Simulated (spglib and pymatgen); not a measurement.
```cif
data_Cd3F18Pd3
_chemical_formula_sum 'Cd3 Pd3 F18'
_space_group_name_H-M_alt 'R-3 :H'
_space_group_IT_number 148
_space_group_name_Hall '-R 3'
_cell_length_a 5.05680
_cell_length_b 5.05680
_cell_length_c 14.50529
_cell_angle_alpha 90.000
_cell_angle_beta 90.000
_cell_angle_gamma 120.000
loop_
_atom_site_label
_atom_site_type_symbol
_atom_site_symmetry_multiplicity
_atom_site_Wyckoff_symbol
_atom_site_fract_x
_atom_site_fract_y
_atom_site_fract_z
_atom_site_occupancy
Cd1 Cd 3 b 0.00000 0.00000 0.50000 1
Pd1 Pd 3 a 0.00000 0.00000 0.00000 1
F1 F 18 f 0.31692 0.01879 0.07742 1
```

**Question.** Can this crystal be polar, piezoelectric or chiral, and how many independent tensor components has it?

**Answer.** 
- Point group = -3
- Centre of inversion = yes
- Chiral (Sohncke) group = no
- Spontaneous polarisation = forbidden
- Dielectric tensor = 2 independent; non-zero ε11, ε22, ε33
- Piezoelectric tensor = all zero
- Elastic tensor = 7 independent; non-zero C11, C12, C13, C14, C15, C22, C23, C24, C25, C33, C44, C46, C55, C56, C66

(Cartesian frame: a along x, b in the xy plane; Voigt indices.)

Structure: Materials Project mp-13984, relaxed with DFT. Worked out with spglib and pymatgen to 0.01 Å.
